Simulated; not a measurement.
Some atoms of an NVE trajectory of composition Si15B, cell Si60B4, brought to this temperature after a much hotter stage, at a temperature that wasn't checked against the liquidus, so perhaps supercooled [in the run: it was liquid; mean temperature 1690 K (target 1800 K); density 2.46 g/cm³, volume -4 % from the start cell's; mean pressure -0.4 GPa against a target of 0]; time step 1.0 fs, velocity Verlet. Calculation: PBE (plane waves, PAW). On the run's last frame a denser k-mesh moved the forces by 0.105 eV/Å rms, the static pressure by 0.17 GPa and the free energy by 13 meV/atom, which is about how far such values are converged.

```csv
atom,mass (u),x y z (Å),v (Å/fs),F (eV/Å)
Si13,28.085,0.39185 9.99619 0.21937,0.011329 0.003683 0.006180,-0.0762 -0.7929 1.7510
Si15,28.085,10.58374 0.95984 6.52575,0.004168 0.000063 0.001301,-0.0554 0.0190 -0.0029
Si35,28.085,4.12125 7.34565 3.94403,-0.007192 0.004205 -0.011636,-0.3933 0.2046 0.1767
Si41,28.085,13.87349 4.49197 6.62285,-0.000372 0.003858 0.014235,1.6999 -0.1758 1.2558
```

Task: Give their positions one step later.

Result: x' = x + vΔt + FΔt²/(2m), with 1 eV/(Å·u) = 0.0096485 Å/fs².
```
atom              x' y' z' (Å)
----  ------------------------
Si13   0.40316 9.99973 0.22585
Si15  10.58790 0.95991 6.52705
Si35   4.11399 7.34989 3.93243
Si41  13.87341 4.49580 6.63730
```
